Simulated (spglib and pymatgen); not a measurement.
Consider the following.

```xyz
9
Lattice="6.9372 0.0000 0.0000 -3.4686 6.0078 0.0000 0.0000 0.0000 4.1828" Properties=species:S:1:pos:R:3 pbc="T T T"
Li     1.6035     0.0000     2.0914
Li     2.6668     4.6191     2.0914
Li    -0.8018     1.3887     2.0914
Tm     3.9868     0.0000     0.0000
Tm     1.4752     2.5551     0.0000
Tm    -1.9934     3.4527     0.0000
Ge     0.0000     4.0052     2.0914
Ge     3.4686     2.0026     2.0914
Ge     0.0000     0.0000     0.0000
```

Reduce this cell to its standard setting and name the space group.

Hexagonal, point group -6m2, Pearson symbol hP9; the primitive cell holds 9 atoms. Sites, in one of the equivalent choices of origin:

Space group P-62m (No. 189); a = b = 6.9372 Å, c = 4.1828 Å, α = β = 90.00°, γ = 120.00°

| atom | site | symmetry | x | y | z |
|---|---|---|---|---|---|
| Li | 3g | m2m | 0.7689 | 0.7689 | 0.5000 |
| Tm | 3f | m2m | 0.0000 | 0.5747 | 0.0000 |
| Ge | 2d | -6.. | 0.3333 | 0.6667 | 0.5000 |
| Ge | 1a | -62m | 0.0000 | 0.0000 | 0.0000 |

Structure: Materials Project mp-1205941, relaxed with DFT. (spglib and pymatgen; tolerance 0.01 Å.)
